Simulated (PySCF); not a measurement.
Gas-phase reaction: TaOCl3 + 2 ClO ⇌ TaCl5 + 3 O

Energies from PySCF (xtb for GFN2), thermal terms from the rigid-rotor harmonic-oscillator model, ideal gas at 1 bar. † marks an energy on the PBE0/def2-TZVP geometry and frequencies; other levels use their own. Open shells (unrestricted): ClO (multiplicity 2), O (multiplicity 3); the rest are closed-shell singlets. GFN2 has no spin-polarisation term. Spin-orbit splitting is ignored; it lowers the true energy and changes the entropy of ClO, O. B3LYP is the form with VWN-RPA correlation. Ta: scalar-relativistic def2 core potential, no spin-orbit coupling.

```json
[
 {"level": "B3LYP/def2-TZVP†", "ΔH°(298 K), kJ": "576"},
 {"level": "GFN2-xTB", "ΔH°(298 K), kJ": "1323"},
 {"level": "M06-2X/def2-TZVP†", "ΔH°(298 K), kJ": "[?]"},
 {"level": "PBE/def2-SVP", "ΔH°(298 K), kJ": "[?]"},
 {"level": "PBE0/def2-QZVP†", "ΔH°(298 K), kJ": "555"},
 {"level": "r2SCAN/def2-TZVP†", "ΔH°(298 K), kJ": "572"},
 {"level": "LDA/def2-TZVP†", "ΔH°(298 K), kJ": "[?]"},
 {"level": "ωB97M-V/def2-TZVP†", "ΔH°(298 K), kJ": "[?]"},
 {"level": "ωB97X-V/def2-TZVP†", "ΔH°(298 K), kJ": "561"}
]
```

What belongs in the gaps?


- M06-2X/def2-TZVP†, ΔH°(298 K), kJ: 534
- PBE/def2-SVP, ΔH°(298 K), kJ: 638
- LDA/def2-TZVP†, ΔH°(298 K), kJ: 854
- ωB97M-V/def2-TZVP†, ΔH°(298 K), kJ: 546
